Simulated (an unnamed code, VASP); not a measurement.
# Cross-check of ZrGaSi (ZrGaSi in the AlB2 type) between VASP and the unnamed code, part 2 of 2

One calculation is typed for both programs; each brings its own data sets. How far apart do they land? The cell is generated by rule, not measured, and may not be a known phase. The cell is taken from a series of runs on this material, whose earlier steps may have relaxed, scaled, displaced or heated it; both programs get it as it stands.

VASP 6.6.1 and the unnamed code.

So far: Set-up; VASP: relaxation of cell and atoms, PBE; the unnamed code: relaxation of cell and atoms, PBE; Comparison.

### Step 5. VASP: zone-centre phonons, PBE

Level of this step: PBE; plane waves and PAW (Zr_sv, Ga_d, Si); invented cell (VASP).

Second derivatives magnify differences that forces hide, and they need a tight electronic threshold.

File INCAR:

```
SYSTEM = ZrGaSi
PREC = Accurate
ENCUT = 500
EDIFF = 1E-08
NELM = 120
ISMEAR = 1
SIGMA = 0.2
LREAL = .FALSE.
ALGO = Normal
GGA = PE
NBANDS = 20
LASPH = .TRUE.
LORBIT = 11
LWAVE = .FALSE.
LCHARG = .FALSE.
ISIF = 2
IBRION = 8
GGA_COMPAT = .FALSE.
KPAR = 2
```

File POSCAR:

```
ZrGaSi
1.0
    4.0964420009     -0.0000028816      0.0000000000
   -2.0482185049      3.5476242787      0.0000000000
    0.0000000000      0.0000000000      3.5936049846
Zr Ga Si
1 1 1
Direct
    0.0000000000      0.0000000000      0.0000000000
    0.3333333333      0.6666666667      0.5000000000
    0.6666666667      0.3333333333      0.5000000000
```

File KPOINTS:

```
Automatic mesh
0
Gamma
4 4 4
0 0 0
```

Potentials, in the order of the species: Zr_sv, Ga_d and Si (PBE family, release 64).

Launch:

```console
> mpirun -np 2 vasp_std
```

Numbers of over 12 decimals in the logs are rounded to 6 here.

The log of the run:

```text
[... set-up lines as in an earlier step ...]
 entering main loop
       N       E                     dE             d eps       ncg     rms          rms(c)
DAV:   1     0.249499450040E+03    0.24950E+03   -0.13880E+04   492   0.200E+03
DAV:   2     0.457256777697E+01   -0.24493E+03   -0.23689E+03   512   0.480E+02
DAV:   3    -0.177613085826E+02   -0.22334E+02   -0.21797E+02   544   0.125E+02
DAV:   4    -0.191053495550E+02   -0.13440E+01   -0.13262E+01   872   0.237E+01
[...]
DAV:  13    -0.178712943844E+02   -0.17282E-06   -0.19460E-06   712   0.939E-03    0.189E-03
DAV:  14    -0.178712945549E+02   -0.17049E-06   -0.10380E-07   656   0.233E-03    0.820E-04
DAV:  15    -0.178712945497E+02    0.51500E-08   -0.23384E-08   488   0.113E-03
   1 F= -.17871295E+02 E0= -.17869087E+02  d E =-.662268E-02
 Linear response reoptimize wavefunctions to high precision
DAV:   1    -0.178712945383E+02    0.11416E-07   -0.71652E-09   552   0.477E-04
DAV:   2    -0.178712945383E+02   -0.57753E-10   -0.36193E-10   332   0.154E-04
 Linear response DOF=           6
 Linear response progress:
[...]
RMM:  18    -0.207847931579E-01   -0.61276E-08   -0.64592E-07  3021   0.843E-05    0.612E-06
RMM:  19    -0.207847821230E-01    0.11035E-07   -0.56190E-07  2737   0.769E-05    0.653E-06
RMM:  20    -0.207847847019E-01   -0.25788E-08   -0.64206E-07  2897   0.725E-05    0.590E-06
 first order change of Fermi-energy   0.17375E-04
 force on displaced ion       3 direction 1 : -10.688  -0.001   0.000
 Linear response progress:
  Degree of freedom:   6/  6
       N       E                     dE             d eps       ncg     rms          rms(c)
RMM:   1    -0.204385619219E-01   -0.20439E-01   -0.47137E-03  1109   0.721E-01
RMM:   2    -0.177635695337E-01    0.26750E-02   -0.26519E-03   979   0.230E-01    0.600E-02
RMM:   3    -0.179604152598E-01   -0.19685E-03   -0.42992E-04  1081   0.905E-02    0.342E-02
RMM:   4    -0.182127714305E-01   -0.25236E-03   -0.10789E-04  1096   0.460E-02    0.942E-03
[...]
RMM:  25    -0.182512101339E-01   -0.25343E-08   -0.46292E-05  1001   0.165E-04    0.288E-05
RMM:  26    -0.182512147852E-01   -0.46513E-08   -0.45413E-05   864   0.163E-04    0.294E-05
RMM:  27    -0.182512222588E-01   -0.74736E-08   -0.44496E-05  1078   0.162E-04    0.297E-05
 first order change of Fermi-energy  -0.21092E-03
 force on displaced ion       3 direction 3 :   0.000   0.000  -1.884
 Linear response finished
```

From OUTCAR (step 5):

```text
  Total        0.6252463      0.6252463      0.2063358      0.0000000      0.0000000      0.0000000
  in kB       19.1817006     19.1817006      6.3301004      0.0000000      0.0000000      0.0000000
  external PRESSURE =      14.8978338 kB  Pullay stress =       0.0000000 kB

 POSITION                                       TOTAL-FORCE (eV/Angst)
 -----------------------------------------------------------------------------------
      0.00000      0.00000      0.00000        -0.000000     -0.000000      0.000000
      0.00000      2.36508      1.79680        -0.000000      0.000000      0.000000
      2.04822      1.18254      1.79680         0.000000     -0.000000      0.000000
 -----------------------------------------------------------------------------------
    total drift:                                0.000002     -0.000001     -0.000000

[... 2 further parts left out ...]
```

Energies printed during the response cycles are not total energies of the cell. The k-mesh is coarse for a metal.

### Step 6. The unnamed code: zone-centre phonons, PBE

The same cell, functional, mesh and smearing now go to the unnamed code, which takes its cutoff from its data sets.

The cell is taken from a series of runs on this material, whose earlier steps may have relaxed, scaled, displaced or heated it; both programs get it as it stands.

File input.yaml:

```yaml
crystal:
  lattice:
    - [4.0964420009, -2.8816e-06, 0.0]
    - [-2.0482185049, 3.5476242787, 0.0]
    - [0.0, 0.0, 3.5936049846]
  atoms:
    - { symbol: Zr, position: [0.0, 0.0, 0.0] }
    - { symbol: Ga, position: [0.3333333333, 0.6666666667, 0.5] }
    - { symbol: Si, position: [0.6666666667, 0.3333333333, 0.5] }
kpoints:
  mp_grid: { grid: [4, 4, 4] }
hamiltonian:
  xc: pbe
  pseudopotentials: { kind: paw, paw: { folder: soft_1 } }
scf:
  occupations: { method: methfessel_paxton, width: 0.2 }
output:
  eigenvalues: true
phonons:
  method: dfpt
  qmesh: [2, 2, 2]
  temperatures: { t_max: 1000, t_step: 50 }
  qpath:
    path:
      - [[0.0, 0.0, 0.0], [0.5, 0.0, 0.0], [0.33333333, 0.33333333, 0.0], [0.0, 0.0, 0.0], [0.0, 0.0, 0.5], [0.5, 0.0, 0.5], [0.33333333, 0.33333333, 0.5], [0.0, 0.0, 0.5]]
      - [[0.5, 0.0, 0.5], [0.5, 0.0, 0.0]]
      - [[0.33333333, 0.33333333, 0.5], [0.33333333, 0.33333333, 0.0]]
    npoints: 10
```

Launch:

```console
> dft run input.yaml --threads 4 --pin off --max-ram 12288MiB --backend cpu --events-out ev --progress --plain --runs-dir out
```

The log of the run:

```text
[...]
Crystal: 3 atoms, lattice volume = 52.225 Å³
Basis set: ecut = 420 eV, 1009 PW (Γ), exchange–correlation on 60×60×50 points (8 copies of the dense FFT grid, shifted against one another)
Bands: 19, of which v1, the nominal top of the filled ones, is band 15 counted from 1 (14 counted from 0)
Symmetry: 12 space group operations
k-points: 12 of 64 (time reversal used)
[...]
largest difference from the sums on the solved wave vectors: F 2.14e-1 eV, S 2.88e-4 and C_V 7.38e-5 eV/K
  zero-point energy: 0.098526 eV/cell   skipped modes (ω ≤ 0): 17, of them read as no rigid motion or as one in doubt: 14 (1.783e-2 modes/cell left out, lowest -42.12 cm⁻¹)   left out of the sums: 2.04e-3 of the cell's modes: C_V's classical limit lies that fraction below 3 k_B per atom; for a crystal, a wire or a layer, F and S can be off by more, and a phonons.interpolated_qmesh denser along its periods is the remedy for the sampling
[key lines of the parts left out:]
SCF converged after 10 iterations
Free energy (F): -8603.722719 eV
Fermi energy:    13.225919 eV
```

Elapsed: 21 s, on 4 threads of Arm Neoverse V2, shared host; peak memory 0.5 GiB.

### Step 7. Differences

What differs besides the data sets and the points named for the pairs above, as far as they apply: VASP's run holds the zone centre alone. Total energies have different zeros and are not compared.

Both answers:

```
                                              quantity  unnamed  VASP  difference
optical mode 1 (imaginary, printed as negative) (cm⁻¹)   -42.1  -41.4        -0.8
                            optical mode 2 to 3 (cm⁻¹)   146.0  146.5     -0.34 %
                                 optical mode 4 (cm⁻¹)   236.3  236.8     -0.20 %
                            optical mode 5 to 6 (cm⁻¹)   375.1  374.7     +0.12 %
```

Modes are paired by rising frequency, not by their patterns, so a pair may set unlike modes beside each other; they are those without the splitting of longitudinal modes.

### Step 8. Summary of results

```json
{"difference in volume (relaxation of cell and atoms, PBE)": "-0.062 %", "r.m.s. difference of the optical zone-centre modes, each program's sorted by frequency (zone-centre phonons, PBE)": "0.53 cm⁻¹"}
```

The difference in volume is -0.062 % (relaxation of cell and atoms, PBE), within the 1.2 % picked in this series as the mark of a large difference, as far as the stopping tolerances let one tell. 2 further pairs of this series are not shown here. How closely two codes agree says nothing of how well the functional describes the real material.

[Lines on the potential files, build, host, timing and source positions are cut from VASP's logs without a mark.]

[Logs are printed without paths, hosts, clocks, repeated set-up lines and the standing remarks that a program may print on its own settings, such as how far it seeks lower states.]

[Hosts, paths, dates, database ids (printed as entryN), source tags and the programs' standing remarks are cut or masked in the printed files.]

[VASP runs that did not converge can be left out without a line of their own.]
